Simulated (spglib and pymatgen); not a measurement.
Space group P-62m (No. 189); a = 7.6539 Å, b = 7.6539 Å, c = 4.1282 Å, α = 90.00°, β = 90.00°, γ = 120.00°

```csv
atom,site,symmetry,x,y,z
La,3g,m2m,0.4135,0.4135,0.5000
In,3f,m2m,0.0000,0.2447,0.0000
Rh,1b,-62m,0.0000,0.0000,0.5000
Rh,2c,-6..,0.3333,0.6667,0.0000
```

Task: Describe the stacking of atomic layers parallel to (100) and the surface mesh of an ideal cut.

Result: Surface mesh 4.128 Å × 7.654 Å, angle 90.0°, area 31.60 Å². The stacking repeats (up to a lateral shift) every 6.628 Å. Layers (atoms within 0.1 Å grouped), per mesh:

```json
[
 {"layer": "1", "height (Å)": "0.00", "atoms": "In", "gap to next (Å)": "0.59"},
 {"layer": "2", "height (Å)": "0.59", "atoms": "Rh", "gap to next (Å)": "0.53"},
 {"layer": "3", "height (Å)": "1.12", "atoms": "La", "gap to next (Å)": "1.15"},
 {"layer": "4", "height (Å)": "2.27", "atoms": "La", "gap to next (Å)": "0.53"},
 {"layer": "5", "height (Å)": "2.80", "atoms": "Rh", "gap to next (Å)": "0.59"},
 {"layer": "6", "height (Å)": "3.38", "atoms": "In", "gap to next (Å)": "1.62"},
 {"layer": "7", "height (Å)": "5.01", "atoms": "In La Rh", "gap to next (Å)": "1.62"}
]
```

Structure: Materials Project mp-568539, relaxed with DFT. Worked out with spglib and pymatgen to 0.01 Å.
